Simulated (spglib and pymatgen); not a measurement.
Space group I4mm (No. 107); a = b = 4.129 Å, c = 9.575 Å, α = β = γ = 90.00°

```csv
atom,site,symmetry,x,y,z
Eu,2a,4mm,0.0000,0.0000,0.9857
Si,4b,2mm.,0.0000,0.5000,0.2409
Si,2a,4mm,0.0000,0.0000,0.3966
Ni,2a,4mm,0.0000,0.0000,0.6360
```

The cell is strained by -3 % along [010]; perpendicular directions and fractional coordinates are kept.

Task: Which space group has the crystal after this change?

Result: Orthorhombic, point group mm2 (order 4, from 8), Pearson symbol oI10. Geometry alone; nothing is said of energy. Sites in one of the equivalent settings:

Space group Imm2 (No. 44); a = 4.006 Å, b = 4.129 Å, c = 9.575 Å, α = β = γ = 90.00°

| atom | site | symmetry | x | y | z |
|---|---|---|---|---|---|
| Eu | 2a | mm2 | 0.0000 | 0.0000 | 0.0143 |
| Si | 2b | mm2 | 0.0000 | 0.5000 | 0.2591 |
| Si | 2b | mm2 | 0.5000 | 0.0000 | 0.2591 |
| Si | 2a | mm2 | 0.0000 | 0.0000 | 0.6034 |
| Ni | 2a | mm2 | 0.0000 | 0.0000 | 0.3640 |

The structure is the DFT-relaxed one (GGA, GGA+U or r2SCAN) of Materials Project entry mp-1225162. Worked out with spglib and pymatgen to 0.01 Å.
